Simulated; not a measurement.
A thermal frame of GaN (wurtzite), cell Ga48N48, begun in the crystal structure [in the run: it stayed crystalline; mean temperature 298 K (target 300 K); density 6.08 g/cm³], from MD with PBEsol at 300 K. All values below come from PBEsol (plane waves, PAW).

```
Quantity                                           Value
-----------------  -------------------------------------
plane-wave cutoff                                 420 eV
k-points                                          Γ only
Fermi-Dirac width                               0.026 eV
spin               not polarised; no spin-orbit coupling
```

A check of the k-sampling: on the last frame of the same run a denser mesh moved the PBEsol forces by 0.018 eV/Å rms, the static pressure by 0.16 GPa and the free energy by -29 meV/atom.

```
CELL_PARAMETERS angstrom
      9.59982     0.00000     0.00000
      0.00000    11.02565     0.00000
      0.00000     0.00000    10.36578
ATOMIC_POSITIONS crystal
  Ga 0.99451 0.14433 0.00483
  Ga 0.15124 0.07284 0.25405
  N  0.98543 0.14621 0.18913
  N  0.15723 0.06560 0.44458
  Ga 0.16866 0.39908 0.99692
  Ga 0.98576 0.31663 0.24055
  N  0.14833 0.40265 0.18629
  N  0.99584 0.31193 0.42748
  Ga 0.99061 0.15139 0.49806
  Ga 0.15376 0.06853 0.75368
  N  0.98472 0.15100 0.68764
  N  0.15831 0.06660 0.93986
  Ga 0.15769 0.40536 0.49287
  Ga 0.99500 0.31153 0.74345
  N  0.15430 0.40613 0.67923
  N  0.99264 0.31197 0.94898
  Ga 0.99890 0.63801 0.99716
  Ga 0.15858 0.56949 0.24598
  N  0.00166 0.65472 0.18456
  N  0.16208 0.56918 0.43510
  Ga 0.16338 0.90080 0.00108
  Ga 0.99891 0.82174 0.24416
  N  0.15561 0.90468 0.18740
  N  0.99348 0.81420 0.43664
  Ga 0.98971 0.64893 0.49178
  Ga 0.16360 0.56783 0.73764
  N  0.98987 0.64505 0.68578
  N  0.16503 0.57452 0.92984
  Ga 0.15543 0.89167 0.50847
  Ga 0.99037 0.81517 0.74281
  N  0.15744 0.90017 0.69351
  N  0.99553 0.80749 0.93575
  Ga 0.32228 0.15317 0.99766
  Ga 0.47969 0.06780 0.24225
  N  0.31297 0.15854 0.18033
  N  0.48078 0.07292 0.43752
  Ga 0.49658 0.38864 0.98817
  Ga 0.31787 0.32010 0.24475
  N  0.48657 0.39676 0.18464
  N  0.31897 0.32101 0.43648
  Ga 0.31529 0.15222 0.50229
  Ga 0.47668 0.05990 0.74935
  N  0.31683 0.14561 0.68434
  N  0.48874 0.06699 0.93179
  Ga 0.48852 0.39749 0.49649
  Ga 0.32246 0.31206 0.73827
  N  0.49289 0.39644 0.68878
  N  0.32350 0.30846 0.92423
  Ga 0.32828 0.65178 0.99671
  Ga 0.48980 0.56855 0.23916
  N  0.32564 0.65477 0.18888
  N  0.49256 0.56381 0.43241
  Ga 0.49412 0.90424 0.99946
  Ga 0.31307 0.81997 0.24429
  N  0.47164 0.90196 0.18291
  N  0.32223 0.81505 0.43426
  Ga 0.33509 0.65498 0.49652
  Ga 0.49938 0.56339 0.74606
  N  0.33283 0.64751 0.68481
  N  0.49383 0.56407 0.93116
  Ga 0.48637 0.90004 0.50034
  Ga 0.32599 0.81383 0.74629
  N  0.49581 0.90166 0.68538
  N  0.32165 0.82616 0.93541
  Ga 0.65809 0.15016 0.99617
  Ga 0.82215 0.06894 0.25047
  N  0.64800 0.14787 0.18628
  N  0.83031 0.06556 0.43712
  Ga 0.82630 0.38763 0.99826
  Ga 0.65287 0.31538 0.24796
  N  0.81975 0.39349 0.18240
  N  0.65437 0.31546 0.43606
  Ga 0.64823 0.13586 0.49735
  Ga 0.82425 0.06829 0.75085
  N  0.65415 0.13428 0.68199
  N  0.82846 0.06870 0.93656
  Ga 0.82423 0.39662 0.49264
  Ga 0.65543 0.30545 0.74330
  N  0.82568 0.39751 0.67918
  N  0.66239 0.31532 0.92936
  Ga 0.66237 0.64826 0.98576
  Ga 0.82267 0.56833 0.24042
  N  0.65967 0.64901 0.17665
  N  0.82635 0.55837 0.42594
  Ga 0.83224 0.89603 0.99509
  Ga 0.65015 0.82194 0.24726
  N  0.82445 0.90383 0.18440
  N  0.66324 0.81597 0.43223
  Ga 0.66010 0.64657 0.48720
  Ga 0.82505 0.55643 0.74456
  N  0.65880 0.65274 0.68676
  N  0.82882 0.56059 0.93380
  Ga 0.82238 0.89932 0.49634
  Ga 0.66535 0.81702 0.74608
  N  0.82309 0.90212 0.68439
  N  0.66195 0.82292 0.94121
```

Q: Give the forces on all atoms (eV/Å), the static pressure (no kinetic part), the Kohn-Sham gap at the supercell's Γ point.

A: 
| atom | Fx Fy Fz |
|---|---|
| Ga1 | -0.328 0.390 -0.493 |
| Ga2 | 0.469 -0.508 0.169 |
| N3 | 0.331 0.549 0.001 |
| N4 | -0.450 -0.656 -0.702 |
| Ga5 | -1.132 0.501 -0.353 |
| Ga6 | 0.147 -0.316 0.523 |
| N7 | 1.164 0.139 -0.564 |
| N8 | -0.522 0.802 0.663 |
| Ga9 | 0.083 -0.124 0.090 |
| Ga10 | -0.501 -0.440 -0.246 |
| N11 | 0.972 -0.629 -0.329 |
| N12 | -0.015 -0.082 -0.221 |
| Ga13 | -0.652 -0.296 -0.206 |
| Ga14 | -0.465 1.460 1.077 |
| N15 | 0.504 -1.599 0.528 |
| N16 | 1.171 0.140 -1.729 |
| Ga17 | -0.832 1.256 -0.257 |
| Ga18 | 0.347 -0.275 0.559 |
| N19 | -1.443 -0.441 -0.062 |
| N20 | 0.008 0.510 -0.055 |
| Ga21 | -1.443 -0.139 -0.553 |
| Ga22 | -1.813 -0.518 0.549 |
| N23 | 0.149 0.865 -0.198 |
| N24 | -0.445 0.433 -0.231 |
| Ga25 | 0.179 -0.572 0.479 |
| Ga26 | -0.463 0.461 0.864 |
| N27 | 0.133 0.456 -0.773 |
| N28 | 0.447 -1.801 -0.034 |
| Ga29 | 0.233 1.048 -0.929 |
| Ga30 | -0.257 -0.611 0.998 |
| N31 | 0.190 -0.101 -0.388 |
| N32 | 0.019 0.863 -0.104 |
| Ga33 | 0.088 -1.034 -0.348 |
| Ga34 | -0.185 0.418 0.718 |
| N35 | 0.352 -0.917 0.898 |
| N36 | -0.217 -1.436 -0.917 |
| Ga37 | -0.917 1.391 0.689 |
| Ga38 | 0.026 0.298 0.654 |
| N39 | 0.041 0.408 -0.873 |
| N40 | 0.541 -0.739 -0.198 |
| Ga41 | 0.387 0.292 -0.951 |
| Ga42 | 1.344 0.749 -0.326 |
| N43 | 0.120 0.289 0.536 |
| N44 | 0.110 0.530 0.924 |
| Ga45 | 0.304 0.110 0.032 |
| Ga46 | -0.227 0.898 0.102 |
| N47 | -0.223 -0.285 -0.667 |
| N48 | 0.427 1.315 0.605 |
| Ga49 | 0.258 0.477 -0.153 |
| Ga50 | 0.534 -0.450 0.380 |
| N51 | -0.225 -0.488 -0.895 |
| N52 | 0.187 0.283 -0.245 |
| Ga53 | -0.415 -0.470 -0.652 |
| Ga54 | 0.569 -0.511 0.887 |
| N55 | 1.921 0.202 0.532 |
| N56 | 0.192 0.842 0.199 |
| Ga57 | -0.804 -1.208 -0.120 |
| Ga58 | -0.497 0.161 -0.143 |
| N59 | -0.179 0.365 -0.247 |
| N60 | -0.134 -0.187 0.652 |
| Ga61 | 0.336 0.189 -0.752 |
| Ga62 | 0.241 0.210 0.529 |
| N63 | -0.740 -1.239 0.010 |
| N64 | 1.612 -1.397 -0.207 |
| Ga65 | 0.040 -0.651 0.033 |
| Ga66 | -0.654 -0.525 -0.216 |
| N67 | 0.568 -0.005 -0.232 |
| N68 | -1.317 -0.024 -0.061 |
| Ga69 | -0.026 1.562 -0.317 |
| Ga70 | -0.131 -0.070 0.294 |
| N71 | -0.333 0.774 0.358 |
| N72 | 0.125 -0.778 0.094 |
| Ga73 | 1.485 1.698 -0.224 |
| Ga74 | -0.409 -0.577 -0.148 |
| N75 | -0.577 1.192 0.752 |
| N76 | -0.361 -0.404 0.210 |
| Ga77 | 0.184 -0.671 -0.246 |
| Ga78 | 0.629 0.168 -0.801 |
| N79 | -0.282 -1.215 0.435 |
| N80 | -0.240 -0.814 0.049 |
| Ga81 | 0.062 0.192 0.714 |
| Ga82 | 0.671 -0.318 -0.377 |
| N83 | -0.511 0.645 0.453 |
| N84 | -0.081 1.071 0.516 |
| Ga85 | 0.157 0.415 0.404 |
| Ga86 | 0.576 -0.411 -1.081 |
| N87 | -0.210 -0.488 0.335 |
| N88 | -1.361 0.136 0.259 |
| Ga89 | 0.177 -0.062 0.867 |
| Ga90 | 0.149 1.197 0.289 |
| N91 | 0.610 -0.739 -0.819 |
| N92 | -0.046 -0.417 0.126 |
| Ga93 | 0.935 0.072 -0.021 |
| Ga94 | -0.790 0.168 0.638 |
| N95 | 0.856 -0.134 -0.003 |
| N96 | -0.507 -0.815 -1.003 |
- static pressure (no kinetic part): -0.36 GPa
- Kohn-Sham gap at the supercell's Γ point: 1.73 eV
